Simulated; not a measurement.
Input (CCSD(T)/aug-cc-pVDZ):

Input for the program:
```yaml
crystal:
  periodic: [false, false, false]
  atoms:
    - {symbol: C, position_ang: [0.00796722, 0.00263996, -0.47439277]}
    - {symbol: C, position_ang: [-0.01370842, -0.00454233, 0.81624189]}
    - {symbol: H, position_ang: [0.90854605, 0.29524671, -1.00896672]}
    - {symbol: H, position_ang: [-0.87409882, -0.28383251, -1.04212799]}
basis:
  gaussian:
    orbitals: aug-cc-pVDZ
magnetization: {spin_polarized: false}
correlation: {method: ccsd_t, electrons: outside_noble_gas}
output: {forces: true}
```

Output:

```
Functional definition: HF
integrals: 0.04 GiB planned
646 factors; integrals over basis functions are off by at most 8.3e-4 eV
mean field: 0.11 GiB planned
mean field evaluation 1: about -2087.5741 eV, gradient 2.3e1 eV
mean field evaluation 2: about -2087.5743 eV, gradient 2.3e1 eV
mean field evaluation 4: about -2089.1731 eV, gradient 2.6e0 eV
mean field evaluation 8: about -2089.2193 eV, gradient 9.0e-2 eV
mean field evaluation 16: about -2089.2132 eV, gradient 1.0e0 eV
mean field -2089.21941533 eV, -76.7773973897 hartree, gradient 1.3e-6 eV, S^2 0.000000; 0 other end points of the search recorded, 0 dependent functions left out; unrestricted orbitals would lower it
2 core orbitals not correlated
reference -2089.21941533 eV, -76.7773973897 hartree; 5, 5 occupied and 57, 57 virtual orbitals, 646 factors
densities: 0.17 GiB planned
second order -6.47408765 eV of doubles, -0.00000000 eV of singles
coupled cluster: 0.14 GiB planned
cycle   1  -6.97544936 eV  change   -5.0e-1 eV  update   7.4e-2
cycle   2  -7.24771556 eV  change   -2.7e-1 eV  update   2.8e-2
cycle   3  -7.31075961 eV  change   -6.3e-2 eV  update   1.3e-2
cycle   4  -7.30957259 eV  change    1.2e-3 eV  update   4.0e-3
cycle   5  -7.30934274 eV  change    2.3e-4 eV  update   1.4e-3
cycle   6  -7.30951173 eV  change   -1.7e-4 eV  update   5.4e-4
cycle   7  -7.30953583 eV  change   -2.4e-5 eV  update   1.6e-4
cycle   8  -7.30956830 eV  change   -3.2e-5 eV  update   5.2e-5
cycle   9  -7.30956694 eV  change    1.4e-6 eV  update   1.7e-5
cycle  10  -7.30956468 eV  change    2.3e-6 eV  update   7.0e-6
cycle  11  -7.30956865 eV  change   -4.0e-6 eV  update   2.7e-6
perturbative correction -0.28978026 eV, -0.0106492281 hartree
the calculation of the forces begins
Total energy: -2096.81876424 eV, -77.0566683111 hartree
Atom 0 at     0.007967     0.002640    -0.474393 Å, force     0.032827     0.010877    -1.954647 eV/Å
Atom 1 at    -0.013708    -0.004542     0.816242 Å, force    -0.039919    -0.013227     2.376918 eV/Å
Atom 2 at     0.908546     0.295247    -1.008967 Å, force     0.378242     0.122892    -0.204165 eV/Å
Atom 3 at    -0.874099    -0.283833    -1.042128 Å, force    -0.371150    -0.120542    -0.218105 eV/Å
Dipole moment:     0.008411     0.002787    -0.500795 e Å
```
